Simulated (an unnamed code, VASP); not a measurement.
# Cross-check of SrMn2As2 between VASP and the unnamed code, part 2 of 3

Aim: how closely do two programs agree when they are given the same cell, functional and k mesh? The cell is a member of a volume series, scaled by 0.94 from a relaxed one, so a pressure remains.

VASP 6.6.1 and the unnamed code.

So far. Step 2 (VASP: single point, r2SCAN, volume scaled by 0.94): Experiment finds antiferromagnetic order in this phase (below 118 K, arxiv:1605.02004), so this ferromagnetic run describes another state. The scan keeps the cell's shape and the fractional positions fixed.

In doubt: warnings of the run leave room for a lower electronic state, so energies may not be the lowest and differences between runs may mislead.

### Step 3. The unnamed code: single point, r2SCAN, volume scaled by 0.94

Level of this step: the unnamed code beside VASP: Kohn-Sham DFT, plane waves, r2SCAN (unnamed code).

The unnamed code runs on its default PAW (the set named soft_2) files.

The same cell, functional, mesh and smearing now go to the unnamed code, which takes its cutoff from its data sets.

The input, input.yaml:

```yaml
crystal:
  lattice:
    - [4.253725169, 0.0, 0.0]
    - [-2.1268625845, 3.6838340571, 0.0]
    - [0.0, 0.0, 7.2074780918]
  atoms:
    - { symbol: Sr, position: [0.0, 0.0, 0.0], spin: 0.05 }
    - { symbol: Mn, position: [0.66666667, 0.33333333, 0.3724332354], spin: 4.378 }
    - { symbol: Mn, position: [0.33333333, 0.66666667, 0.6275667646], spin: 4.378 }
    - { symbol: As, position: [0.66666667, 0.33333333, 0.7329995248], spin: 0.024 }
    - { symbol: As, position: [0.33333333, 0.66666667, 0.2670004752], spin: 0.024 }
hamiltonian:
  xc: r2scan
  pseudopotentials: { kind: paw }
magnetization:
  spin_polarized: true
kpoints:
  mp_grid: { grid: [7, 7, 4] }
scf:
  occupations: { method: methfessel_paxton, width: 0.2 }
  n_extra_bands: 11
output:
  forces: true
  stress: true
  eigenvalues: true
  write_density: true
  write_potential: true
  elf: true
  volumetric_format: npy
```

Run with:

```bash
dft run input.yaml --threads 2 --pin off --max-ram 4608MiB --backend cpu --events-out ev --progress --plain --runs-dir out
```

Numbers of over 12 decimals in the logs are rounded to 6 here.

Output:

```text
Warning: the band count 46 (scf.n_extra_bands) hosts the net moment |M| = 8.8540 μB (N_el = 70) but caps the reachable moment at 2·n_bands − N_el = 22.0000 μB, below the 48 bands that the automatic rule leaves for it — a moment growing past the seed, or the majority channel's smearing tail, pins there with fewer empty majority states than that count leaves; raise or omit scf.n_extra_bands unless the cap is intended
scf.n_extra_bands = 11 over 35 filled bands (N_el = 70.0): the run solves 46 bands
Engine: dft, aarch64-unknown-linux-gnu
Pseudopotentials: kind: paw
Pseudopotential: Sr, paw, valence charge 10, recommended cutoff 500 eV (meta_gga), Sr.paw
Pseudopotential: Mn, paw, valence charge 15, recommended cutoff 500 eV (meta_gga), Mn.paw
Pseudopotential: As, paw, valence charge 15, recommended cutoff 500 eV (meta_gga), As.paw
Functional definition: r2SCAN
  parameter k0 = 0.174
  parameter k1 = 0.065
  parameter a1 = 4.9479
  exchange = r2scan_x(k0 = k0, k1 = k1, a1 = a1)
  correlation = r2scan_c
Crystal: 5 atoms, lattice volume = 112.941 Å³
Basis set: ecut = 500 eV, 2865 PW (Γ), exchange–correlation on 128×128×216 points (64 copies of the dense FFT grid, shifted against one another)
Bands: 46, of which v1, the nominal top of the filled ones, is band 35 counted from 1 (34 counted from 0)
Symmetry: 12 space group operations
Space group: P-3m1 (ITA 164), of the structure as read, at distance tolerance 4.8e-5 Å
Magnetic group: BNS 164.85 (UNI 1315), of the structure as read, at distance tolerance 4.8e-5 Å
k-points: 28 of 196
Non-local potential: Sr, projectors of the file, l = 0: 3, l = 1: 2, l = 2: 2
Non-local potential: Mn, projectors of the file, l = 0: 3, l = 1: 2, l = 2: 3, l = 3: 1
Non-local potential: As, projectors of the file, l = 0: 2, l = 1: 2, l = 2: 3, l = 3: 1
PAW form: soft (Blöchl's): semilocal exchange-correlation on the pseudo side does not see the compensation charge
PAW frozen core: Sr, regenerated for the run's functional (the file was generated under x = pbe(κ = 0.804, μ = 0.219515), c = pbe(β = 0.066725))
PAW frozen core: Mn, regenerated for the run's functional (the file was generated under x = pbe(κ = 0.804, μ = 0.219515), c = pbe(β = 0.066725))
PAW frozen core: As, regenerated for the run's functional (the file was generated under x = pbe(κ = 0.804, μ = 0.219515), c = pbe(β = 0.066725))
PAW one-centre angular grid: Sr, 302 points (default); XC on 160 Gauss nodes
PAW one-centre angular grid: Mn, 590 points (default); XC on 160 Gauss nodes
PAW one-centre angular grid: As, 590 points (default); XC on 160 Gauss nodes
Initial density: superposition of atomic densities (chi_scale 0.1, normalization cell, long waves kept (reshape's long-wave potential 0.08 eV rms))
Starting moments: Σ|m| = 8.854 μB on 5 of 5 sites
Initial wavefunctions: pseudopotential atomic-orbital guess
Functional: x = r2scan, c = r2scan; τ floored in thin density (d = 2e-4 eV/Å³)
SCF iter   1: F=—  HF=-21093.797559 eV  |F-HF|=—  |Δ(HF+E_count)|=         —  Δρ=3.45e-2 (↑3.45e-2 ↓1.89e-2)  dr2=5.38e0  dr2_τ=2.67e-2  dr2_m=1.88e-1  M=8.883 μB ∫|m|=9.086 μB  β_m=1.00  ethr=3.10e-3  ⟨swp⟩=7.5  Hψ=11151  notcnv=0
Mixer restart at iter 1: flushing history
preconditioner: auto → Kerker (q_TF=auto, 2.519 Å⁻¹)  [metal: Δε(μ)=0.054 eV  Ē_g=7.067 eV  σ=0.200 eV  W_gap=0.15  n_scr=34 (ndim 8)  ℏωp=17.8 eV  f_vac=0.000  D(μ)=2.58/eV (n_scr^D=22)]
spin=Collinear: Kerker preconditioning applied to the charge; magnetization (m = ρ↑ − ρ↓) channel mixes plain (no charge-response kernel on spin).
SCF iter   2: F=—  HF=-21094.514712 eV  |F-HF|=—  |Δ(HF+E_count)|=   7.17e-1  Δρ=1.67e-2 (↑1.57e-2 ↓1.67e-2)  dr2=3.11e0  dr2_τ=8.35e-3  dr2_m=2.19e-3  M=8.979 μB ∫|m|=9.211 μB  β_m=1.00  ethr=3.10e-3  ⟨swp⟩=2.1  Hψ=3502  notcnv=0  defer=162  κ⁻¹=1.0e0(r=1)
SCF iter   3: F=—  HF=-21095.745297 eV  |F-HF|=—  |Δ(HF+E_count)|=    1.23e0  Δρ=7.52e-3 (↑7.52e-3 ↓7.31e-3)  dr2=8.93e-1  dr2_τ=8.65e-4  dr2_m=2.65e-3  M=9.306 μB ∫|m|=9.479 μB  β_m=1.00  ethr=3.10e-3  ⟨swp⟩=2.7  Hψ=3679  notcnv=0  defer=162  κ⁻¹=1.4e-1(r=2)
SCF iter   4: F=—  HF=-21096.181404 eV  |F-HF|=—  |Δ(HF+E_count)|=   4.36e-1  Δρ=6.06e-3 (↑4.88e-3 ↓6.06e-3)  dr2=3.34e-1  dr2_τ=1.01e-3  dr2_m=3.19e-3  M=9.570 μB ∫|m|=9.671 μB  β_m=1.00  ethr=1.28e-3  ⟨swp⟩=2.4  Hψ=3412  notcnv=0  defer=157  κ⁻¹=1.5e-2(r=3)
SCF iter   5: F=—  HF=-21096.208222 eV  |F-HF|=—  |Δ(HF+E_count)|=   2.68e-2  Δρ=3.39e-3 (↑3.05e-3 ↓3.39e-3)  dr2=9.69e-2  dr2_τ=3.74e-4  dr2_m=9.56e-4  M=9.730 μB ∫|m|=9.776 μB  β_m=1.00  ethr=4.77e-4  ⟨swp⟩=2.2  Hψ=3730  notcnv=0  defer=157  κ⁻¹=1.5e-3(r=4)
SCF iter   6: F=—  HF=-21096.216830 eV  |F-HF|=—  |Δ(HF+E_count)|=         —  Δρ=1.63e-3 (↑1.37e-3 ↓1.63e-3)  dr2=1.92e-2  dr2_τ=1.16e-4  dr2_m=3.68e-4  M=9.702 μB ∫|m|=9.755 μB  β_m=1.00  ethr=1.38e-4  ⟨swp⟩=2.2  Hψ=3755  notcnv=0  defer=155
Mixer restart at iter 6: flushing history
SCF iter   7: F=—  HF=-21096.226078 eV  |F-HF|=—  |Δ(HF+E_count)|=   9.25e-3  Δρ=1.23e-3 (↑1.11e-3 ↓1.23e-3)  dr2=1.42e-2  dr2_τ=2.24e-5  dr2_m=5.53e-5  M=9.700 μB ∫|m|=9.758 μB  β_m=1.00  ethr=2.75e-5  ⟨swp⟩=1.0  Hψ=2618  notcnv=0  defer=155  κ⁻¹=1.0e0(r=1)
SCF iter   8: F=—  HF=-21096.238396 eV  |F-HF|=—  |Δ(HF+E_count)|=   1.23e-2  Δρ=6.25e-4 (↑5.20e-4 ↓6.25e-4)  dr2=3.28e-3  dr2_τ=7.00e-6  dr2_m=5.77e-5  M=9.669 μB ∫|m|=9.740 μB  β_m=1.00  ethr=2.03e-5  ⟨swp⟩=2.0  Hψ=3154  notcnv=0  defer=155  κ⁻¹=2.8e-2(r=2)
[...]
Mixer restart at iter 12: flushing history
iteration 12: the input's own smearing fills from here on; a Gaussian of 0.2 eV has filled iterations ahead of it
SCF iter  13: F=—  HF=-21096.223217 eV  |F-HF|=—  |Δ(HF+E_count)|=   7.48e-5  S|Δr|=    0.00e0  Δρ=2.42e-4 (↑2.42e-4 ↓1.91e-4)  dr2=6.15e-4  dr2_τ=6.18e-7  dr2_m=2.03e-6  M=9.718 μB ∫|m|=9.777 μB  β_m=1.20  ethr=2.33e-7  ⟨swp⟩=2.0  Hψ=4415  notcnv=0  defer=155  κ⁻¹=1.0e0(r=1)
SCF iter  14: F=—  HF=-21096.223365 eV  |F-HF|=—  |Δ(HF+E_count)|=   1.48e-4  S|Δr|=    0.00e0  Δρ=1.44e-4 (↑1.41e-4 ↓1.44e-4)  dr2=2.76e-4  dr2_τ=1.31e-7  dr2_m=4.02e-6  M=9.718 μB ∫|m|=9.776 μB  β_m=1.20  ethr=2.33e-7  ⟨swp⟩=2.0  Hψ=3660  notcnv=0  defer=155  κ⁻¹=1.9e-1(r=2)
SCF iter  15: F=—  HF=-21096.223421 eV  |F-HF|=—  |Δ(HF+E_count)|=   5.64e-5  S|Δr|=    0.00e0  Δρ=1.09e-4 (↑6.51e-5 ↓1.09e-4)  dr2=7.30e-5  dr2_τ=7.46e-7  dr2_m=9.26e-7  M=9.718 μB ∫|m|=9.776 μB  β_m=1.20  ethr=2.33e-7  ⟨swp⟩=2.0  Hψ=4379  notcnv=0  defer=155  κ⁻¹=1.4e-2(r=3)
SCF iter  16: F=—  HF=-21096.223424 eV  |F-HF|=—  |Δ(HF+E_count)|=   2.38e-6  S|Δr|=    0.00e0  Δρ=3.48e-5 (↑3.20e-5 ↓3.48e-5)  dr2=2.05e-5  dr2_τ=8.16e-8  dr2_m=1.09e-7  M=9.718 μB ∫|m|=9.776 μB  β_m=1.20  ethr=1.04e-7  ⟨swp⟩=2.0  Hψ=4328  notcnv=0  defer=155  κ⁻¹=5.4e-3(r=4)
SCF iter  17: F=—  HF=-21096.223412 eV  |F-HF|=—  |Δ(HF+E_count)|=   1.23e-5  S|Δr|=    0.00e0  Δρ=3.97e-5 (↑3.44e-5 ↓3.97e-5)  dr2=8.23e-6  dr2_τ=4.27e-8  dr2_m=1.87e-8  M=9.718 μB ∫|m|=9.777 μB  β_m=1.20  ethr=2.93e-8  ⟨swp⟩=2.0  Hψ=3004  notcnv=0  defer=155  κ⁻¹=1.2e-3(r=5)
SCF iter  18: F=—  HF=-21096.223428 eV  |F-HF|=—  |Δ(HF+E_count)|=   1.67e-5  S|Δr|=    0.00e0  Δρ=1.51e-5 (↑1.51e-5 ↓1.49e-5)  dr2=1.25e-6  dr2_τ=7.93e-9  dr2_m=4.32e-8  M=9.718 μB ∫|m|=9.776 μB  β_m=1.20  ethr=1.18e-8  ⟨swp⟩=2.0  Hψ=4416  notcnv=0  defer=155  κ⁻¹=3.9e-4(r=6)
SCF iter  19: F=—  HF=-21096.223427 eV  |F-HF|=—  |Δ(HF+E_count)|=   1.01e-6  S|Δr|=    0.00e0  Δρ=1.55e-5 (↑1.49e-5 ↓1.55e-5)  dr2=6.35e-7  dr2_τ=1.02e-8  dr2_m=1.93e-9  M=9.717 μB ∫|m|=9.776 μB  β_m=1.20  ethr=1.78e-9  ⟨swp⟩=2.0  Hψ=4380  notcnv=0  defer=155  κ⁻¹=8.5e-5(r=7)
SCF iter  20: F=—  HF=-21096.223429 eV  |F-HF|=—  |Δ(HF+E_count)|=   1.48e-6  S|Δr|=    0.00e0  Δρ=6.37e-6 (↑6.00e-6 ↓6.37e-6)  dr2=1.30e-7  dr2_τ=1.69e-9  dr2_m=4.48e-9  M=9.718 μB ∫|m|=9.776 μB  β_m=1.20  ethr=9.07e-10  ⟨swp⟩=2.0  Hψ=4424  notcnv=0  defer=155  κ⁻¹=3.5e-5(r=8)
SCF iter  21: F=-21096.223429 eV  HF=-21096.223429 eV  |F-HF|=4.26e-8  |Δ(HF+E_count)|=   8.45e-8  S|Δr|=    0.00e0  Δρ=2.53e-6 (↑2.53e-6 ↓2.33e-6)  dr2=1.37e-8  dr2_τ=2.95e-10  dr2_m=5.62e-10  M=9.718 μB ∫|m|=9.776 μB  ethr=1.43e-10  ⟨swp⟩=17.4  Hψ=19545  notcnv=0
SCF 1 converged in 21 iterations: F = -21096.223429 eV  dr2 = 1.37e-8
  greatest PAW one-centre occupation: 1.004 electrons in one spin orbital (limit 2), on the Mn atom at site 2 (counted from 0), in its partial waves of l = 1
WARN: an SCF from ferrimagnetic starting moments (0.05, -4.38, 4.38, 0.02, 0.02 Bohr magnetons, atom by atom) was not made, by what the run has read of turns of its moments that order reads lower: the deck asks for what bars it, or types moments that do (magnetization.spin_polarized, in the input reference, names some of the keys), or the run goes by scf.lower_state_search: light, the default, which as a rule tries one only behind a close that has lost an order of both signs, or on which an open d or half-filled 4f shell of a PAW file has lost a moment that was set nearer to Hund's than to what is left; [rest of the remark cut]
this state was not tested for a lower state beside it, because cold or Methfessel-Paxton smearing, or corrected tetrahedra, fill the levels in a way that the test cannot read (fill_not_monotonic; see scf.lower_state_search)
SCF converged after 21 iterations
Magnetization: 9.7177 μB (39.8588 up, 30.1412 down)
Absolute magnetization: 9.7797 μB (∫|ρ↑−ρ↓|, with the PAW one-centre terms)
Spin contamination: 0.1026 ħ² per cell (⟨S²⟩ above its minimum at these occupations)
Per-site moments (μB) at R_I (Å): [(0.066899, 1.287020), (4.250463, 1.060442), (4.250463, 1.060442), (0.025853, 1.060442), (0.025853, 1.060442)]
Free energy (F): -21096.223429 eV
Harris-Foulkes:  -21096.223429 eV  (|F-HF|=4.26e-8)
Internal energy: -21096.223671 eV  (E = F + TS)
E sigma→0 (E₀):  -21096.223489 eV
Entropy (-TS):   0.000243 eV (0.049 meV/atom)
Fermi energy:    10.431948 eV
--- Per-component energies (eV) ---
  E_band       = -1223.849670
  E_kinetic    = 1053.795782
  E_local      = -9656.852788  (includes V_loc(G=0)·N_el)
  E_nonlocal   = -632.382958
  E_hartree    = 4443.729549
  E_xc         = -529.216642
  E_vxc        = -665.094792  (∫ρ·V_xc dr)
  E_paw        = -9044.864800  (= ΣΔE_a)
  E_vpaw       = -250.455616  (= ΣTr[D̂ρ^β])
  E_aug_tail   = -0.000023  (compensation charges beyond the density's cutoff)
  E_vtau       = 39.684272  (kinetic-family band-sum trace: ∫τ·v_τ [+ j·A + Jᵃ·Aᵃ] dr)
  E_ewald      = -6726.804853
  E_core_change = -3.626938  (= ΣΔE_core)
  E_smearing   = 0.000243  (= −TS)
  E_closure    = -0.000000  (closes the sum)
  Σ components = -21096.223429   (vs F -21096.223429, Δ=0.00e0)
--- Forces (eV/Å), atoms counted from 1 ---
  atom   1  Sr     0.00000000    -0.00000000     0.00000000
  atom   2  Mn     0.00000000     0.00000000    -0.02362156
  atom   3  Mn     0.00000000    -0.00000000     0.02362156
  atom   4  As     0.00000000     0.00000000     0.15033210
  atom   5  As    -0.00000000    -0.00000000    -0.15033210
  max |Σ_I F_I| component: 3.76e-17 eV/Å
--- Stress (GPa, compression-positive) ---
        4.094461      -0.000000       0.000000
       -0.000000       4.094461       0.000000
        0.000000       0.000000       4.156026
  P = ⅓ Tr σ = 4.1150 GPa (41.150 kbar)
--- Band table (eV; the first three rows and the last of 56) ---
  k-point 0 ↑: bands = [... 31 lower, 6.2815, 6.7656, 6.8607, 6.8607, 9.7462, 9.7462, 10.8525, 11.0936, ... 7 higher]
  k-point 1 ↑: bands = [... 31 lower, 6.3044, 6.7554, 6.8464, 6.8464, 9.8817, 9.8817, 9.9343, 10.7935, ... 7 higher]
  k-point 2 ↑: bands = [... 31 lower, 6.3270, 6.7451, 6.8318, 6.8318, 9.3783, 10.2325, 10.2325, 10.3057, ... 7 higher]
  k-point 27 ↓: bands = [... 31 lower, 11.0242, 11.0524, 11.2611, 11.7241, 12.1467, 12.2457, 12.6647, 12.7784, ... 7 higher]
```

Run time: 89 s. Hardware: 2 threads of Arm Neoverse N1, shared host; peak memory 0.81 GiB; 2.8 min of CPU time.

In the SCF lines HF is the Harris–Foulkes energy and dr2 the Hartree energy of the density residual, in eV; the loop may stop once dr2 is under the threshold and the program's other checks hold. Hψ counts applications of the Hamiltonian.

The run ends at a pressure of 4.11 GPa, with forces up to 0.15 eV/Å.

### Step 4. Comparison

Known differences besides the potentials themselves: VASP keeps PBE cores, the unnamed code makes them for the functional; the data sets hold 70 valence electrons in the unnamed code (default PAW (the set named soft_2) files) and 46 in VASP; the cutoff is 500 eV in the unnamed code and 400 eV in VASP; site moments are counted in spheres of each program's own size. Total energies have different zeros and are not compared.

The two programs side by side:

| quantity | unnamed code | VASP | difference |
| --- | --- | --- | --- |
| pressure (GPa) | 4.11 | 3.88 | +0.23 |
| pressure without the unnamed code's Pulay correction (GPa) | 4.06 | 3.88 | +0.18 |
| total moment (μB) | 9.72 | 9.71 | +0.01 |
| moment on Mn2 (μB) | 4.25 | 4.32 | -0.07 |
| moment on Mn3 (μB) | 4.25 | 4.32 | -0.07 |
| moment on Sr1 (μB) | 0.07 | 0.06 | +0.01 |

Forces (eV/Å; atoms numbered as in POSCAR):

| atom | unnamed code x, y, z | VASP x, y, z |
| --- | --- | --- |
| Sr1 | 0.000, 0.000, 0.000 | 0.000, 0.000, 0.000 |
| Mn2 | 0.000, 0.000, -0.024 | 0.000, 0.000, -0.014 |
| Mn3 | 0.000, 0.000, 0.024 | 0.000, 0.000, 0.014 |
| As4 | 0.000, 0.000, 0.150 | 0.000, 0.000, 0.150 |
| As5 | 0.000, 0.000, -0.150 | 0.000, 0.000, -0.150 |

The forces differ by 3.7 meV/Å r.m.s., which is 6.7 % of the r.m.s. force of 0.05 eV/Å (both taken over all components). The unnamed code's pressure holds a Pulay correction of 0.05 GPa; VASP's holds none.

### Step 5. VASP: single point, r2SCAN, volume scaled by 0.96

A single point gives forces, pressure and levels at one fixed geometry, so differences don't come from the geometry; what else differs is listed under the comparison. The cell compared in this pair holds 115.34 Å³, against 112.94 Å³ for the pair before.

The input, INCAR:

```
SYSTEM = SrMn2As2
PREC = Accurate
ENCUT = 400
EDIFF = 1E-06
NELM = 100
ISMEAR = 1
SIGMA = 0.2
LREAL = .FALSE.
ALGO = Normal
METAGGA = R2SCAN
LASPH = .TRUE.
NBANDS = 31
ISPIN = 2
MAGMOM = 0.05 4.378 4.378 0.024 0.024
LMAXMIX = 4
LORBIT = 11
LWAVE = .FALSE.
LCHARG = .FALSE.
KPAR = 4
ISIF = 2
```

The input, POSCAR:

```
SrMn2As2
1.0
    4.2836819670      0.0000000000      0.0000000000
   -2.1418409836      3.7097774052      0.0000000000
    0.0000000000      0.0000000000      7.2582366521
Sr Mn As
1 2 2
Direct
    0.0000000000      0.0000000000      0.0000000000
    0.6666666700      0.3333333300      0.3724332354
    0.3333333300      0.6666666700      0.6275667646
    0.6666666700      0.3333333300      0.7329995248
    0.3333333300      0.6666666700      0.2670004752
```

The input, KPOINTS:

```
Automatic mesh
0
Gamma
7 7 4
0 0 0
```

PAW data sets: Sr_sv, Mn_pv and As (PBE family, release 64).

Run with:

```bash
mpirun -np 4 vasp_std
```

Output:

```text
[banner, memory and clock lines left out]
running    4 mpi-ranks, on    1 nodes
[...]
[... a notice as in an earlier step ...]

 LDA part: xc-table for (None), standard interpolation
 POSCAR, INCAR and KPOINTS ok, starting setup
[...]
entering main loop
       N       E                     dE             d eps       ncg     rms          rms(c)
DAV:   1     0.333223383797E+03    0.33322E+03   -0.22066E+04  3976   0.127E+03
DAV:   2    -0.618153033860E+02   -0.39504E+03   -0.38271E+03  3664   0.375E+02
DAV:   3    -0.891925942711E+02   -0.27377E+02   -0.26905E+02  4381   0.988E+01
DAV:   4    -0.904459644637E+02   -0.12534E+01   -0.12444E+01  6093   0.171E+01
[...]
DAV:  18    -0.781638776883E+02   -0.22486E-05   -0.40622E-07  2361   0.488E-03    0.149E-03
DAV:  19    -0.781638759025E+02    0.17858E-05   -0.93264E-08  2191   0.271E-03    0.779E-04
DAV:  20    -0.781638761394E+02   -0.23694E-06   -0.22661E-08  2170   0.837E-04
   1 F= -.78163876E+02 E0= -.78164204E+02  d E =0.982897E-03  mag=     9.7612
```

Hardware: 4 MPI ranks of AMD EPYC 7R43 (Zen 3), shared host.

From OUTCAR (step 5):

```text
  Total        1.7705129      1.7705129      1.8210471     -0.0000000      0.0000000     -0.0000000
  in kB       24.5931116     24.5931116     25.2950510     -0.0000000      0.0000000     -0.0000000
  external PRESSURE =      24.8270914 kB  Pullay stress =       0.0000000 kB

 POSITION                                       TOTAL-FORCE (eV/Angst)
 -----------------------------------------------------------------------------------
      0.00000      0.00000      0.00000        -0.000000      0.000000      0.000000
      2.14184      1.23659      2.70321         0.000000      0.000000      0.000910
     -0.00000      2.47318      4.55503        -0.000000      0.000000     -0.000910
      2.14184      1.23659      5.32028        -0.000000      0.000000      0.099028
     -0.00000      2.47318      1.93795         0.000000     -0.000000     -0.099028
 -----------------------------------------------------------------------------------
    total drift:                               -0.000000      0.000000      0.000000

  FREE ENERGIE OF THE ION-ELECTRON SYSTEM (eV)
  ---------------------------------------------------
  free  energy   TOTEN  =       -78.1638761394 eV

  energy  without entropy=      -78.1648590361  energy(sigma->0) =      -78.16420377

 magnetization (x)
# of ion       s       p       d       tot
------------------------------------------
    1        0.003   0.007   0.046   0.056
    2        0.049   0.064   4.225   4.338
    3        0.049   0.064   4.225   4.338
    4        0.008  -0.001   0.013   0.020
    5        0.008  -0.001   0.013   0.020
--------------------------------------------------
tot          0.117   0.133   8.522   8.773

[... 1 part as in an earlier step ...]

[... 2 further parts left out ...]
[key lines of the parts left out:]
E-fermi :   4.7321
```

The run ends at a pressure of 2.48 GPa, with forces up to 0.099 eV/Å.

### Step 6. The unnamed code: single point, r2SCAN, volume scaled by 0.96

The same cell, functional, mesh and smearing now go to the unnamed code, which takes its cutoff from its data sets.

The cell is a member of a volume series, scaled by 0.96 from a relaxed one, so a pressure remains.

input.yaml: that of step 3 with these lines changed.

```diff
@@ -2,5 +2,5 @@
   lattice:
-    - [4.253725169, 0.0, 0.0]
-    - [-2.1268625845, 3.6838340571, 0.0]
-    - [0.0, 0.0, 7.2074780918]
+    - [4.283681967, 0.0, 0.0]
+    - [-2.1418409836, 3.7097774052, 0.0]
+    - [0.0, 0.0, 7.2582366521]
   atoms:
@@ -25,5 +25 @@
   eigenvalues: true
-  write_density: true
-  write_potential: true
-  elf: true
-  volumetric_format: npy
```

Run with:

```bash
dft run input.yaml --threads 2 --pin off --max-ram 4608MiB --backend cpu --events-out ev --progress --plain --runs-dir out
```

Output:

```text
[...]
Crystal: 5 atoms, lattice volume = 115.344 Å³
Basis set: ecut = 500 eV, 2961 PW (Γ), exchange–correlation on 128×128×216 points (64 copies of the dense FFT grid, shifted against one another)
Bands: 46, of which v1, the nominal top of the filled ones, is band 35 counted from 1 (34 counted from 0)
[...]
k-point 1 ↑: bands = [... 31 lower, 6.0277, 6.4606, 6.5490, 6.5490, 9.5784, 9.5784, 9.6134, 10.4678, ... 7 higher]
  k-point 2 ↑: bands = [... 31 lower, 6.0487, 6.4517, 6.5356, 6.5356, 9.0622, 9.9326, 9.9326, 9.9831, ... 7 higher]
  k-point 27 ↓: bands = [... 31 lower, 10.7853, 10.8133, 11.0173, 11.4709, 11.8844, 11.9799, 12.3827, 12.4929, ... 7 higher]
[key lines of the parts left out:]
SCF converged after 21 iterations
Magnetization: 9.7695 μB (39.8848 up, 30.1152 down)
Free energy (F): -21096.274305 eV
Fermi energy:    10.190467 eV
P = ⅓ Tr σ = 2.6928 GPa (26.928 kbar)
```

Wall time 79 s (2 threads); peak memory 0.82 GiB; 2.5 min of CPU time.

The run ends at a pressure of 2.69 GPa, with forces up to 0.099 eV/Å.

### Step 7. Side by side

Both answers:

| quantity | unnamed code | VASP | difference |
| --- | --- | --- | --- |
| pressure (GPa) | 2.69 | 2.48 | +0.21 |
| pressure without the unnamed code's Pulay correction (GPa) | 2.64 | 2.48 | +0.16 |
| total moment (μB) | 9.77 | 9.76 | +0.01 |
| moment on Mn2 (μB) | 4.28 | 4.34 | -0.05 |
| moment on Mn3 (μB) | 4.28 | 4.34 | -0.05 |
| moment on Sr1 (μB) | 0.07 | 0.06 | +0.01 |

Forces (eV/Å; atoms numbered as in POSCAR):

| atom | unnamed code x, y, z | VASP x, y, z |
| --- | --- | --- |
| Sr1 | 0.000, 0.000, 0.000 | 0.000, 0.000, 0.000 |
| Mn2 | 0.000, 0.000, -0.013 | 0.000, 0.000, 0.001 |
| Mn3 | 0.000, 0.000, 0.013 | 0.000, 0.000, -0.001 |
| As4 | 0.000, 0.000, 0.099 | 0.000, 0.000, 0.099 |
| As5 | 0.000, 0.000, -0.099 | 0.000, 0.000, -0.099 |

The forces differ by 5.2 meV/Å r.m.s., which is 14.4 % of the r.m.s. force of 0.04 eV/Å (both taken over all components). The unnamed code's pressure holds a Pulay correction of 0.05 GPa; VASP's holds none.

(Continued in part 3 of 3.)

[Lines on the potential files, build, host, timing and source positions are cut from VASP's logs without a mark.]

[Logs are printed without paths, hosts, clocks, repeated set-up lines and the standing remarks that a program may print on its own settings, such as how far it seeks lower states.]

[Hosts, paths, dates, database ids (printed as entryN), source tags and the programs' standing remarks are cut or masked in the printed files.]
